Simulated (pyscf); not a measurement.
Single points on ωB97X-D3(BJ)/def2-SVP structures (PySCF, gas phase). Correlated levels are frozen-core, on RHF or UHF. ΔMP2 is the change of the MP2 total energy from the triple- to the quadruple-zeta basis.

Problem. What is the homolytic dissociation enthalpy (298 K, CCSD(T)/def2-TZVPP + ΔMP2(QZVPP)) of the N–Na bond of H₃C–N(CH₃)–Na, to H₃C–N•–CH₃ + Na•?

Solution. N–Na to H₃C–N•–CH₃ + Na•: 37.6 kcal/mol. H₃C–N•–CH₃ lies 10.2 kcal/mol over its isomer H₃C–CH•–NH₂ (electronic energy, ωB97M-D3(BJ)). The CCSD(T) − MP2 part came from the unnamed code, without density fitting, on the same reference. The frozen core leaves the outer d or s,p core shells of the metals and heavy elements correlated in the MP2 and CC values, and def2-TZVPP describes them poorly, which can shift differences by a few kcal/mol.
